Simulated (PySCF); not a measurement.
Gas-phase reaction: 4 InH2Cl + InH ⇌ 2 InCl2 + 3 InH3

Computed with PySCF and rigid-rotor harmonic-oscillator thermochemistry at 1 bar. † marks an energy on the PBE0/def2-TZVP geometry and frequencies; other levels use their own. CCSD(T) freezes the core. Open shells (unrestricted): InCl2 (multiplicity 2); the rest are closed-shell singlets. In: scalar-relativistic def2 core potential, no spin-orbit coupling. InH2Cl, InH, InCl2, InH3: computed as isolated molecules; such fragments, hydroxides, amides, oligomers or adducts are transient or little studied in the gas. CCSD(T) isn't extrapolated to the basis-set limit; its ΔH°(298 K) is 148.5 kJ in def2-SVP and 161.5 kJ in def2-TZVPP. The harmonic model lacks anharmonicity and excited electronic states, which grow with temperature; levels with a mode under 35 cm⁻¹ are left out. Soft modes under 120 cm⁻¹ make the harmonic entropy rough for InCl2.

ΔH° and ΔS° at 298 K: CCSD(T)/def2-TZVPP† 161 kJ, 3 J/K; M06-2X/def2-TZVP† 143 kJ, 3 J/K; PBE/def2-SVP 131 kJ, 6 J/K; PBE/def2-TZVP† 138 kJ, 3 J/K.

Question: With the heat capacities included, give log10 K (1 bar) at 600, 1000, 1400, 1600, 1800 K from CCSD(T)/def2-TZVPP†, M06-2X/def2-TZVP†, PBE/def2-SVP, PBE/def2-TZVP†.

Answer: 
| T (K) | CCSD(T)/def2-TZVPP† | M06-2X/def2-TZVP† | PBE/def2-SVP | PBE/def2-TZVP† |
|---|---|---|---|---|
| 600 | -13.9 | -12.4 | -11.1 | -11.9 |
| 1000 | -8.4 | -7.4 | -6.6 | -7.2 |
| 1400 | -6.0 | -5.4 | -4.7 | -5.1 |
| 1600 | -5.3 | -4.7 | -4.2 | -4.5 |
| 1800 | -4.7 | -4.2 | -3.7 | -4.1 |
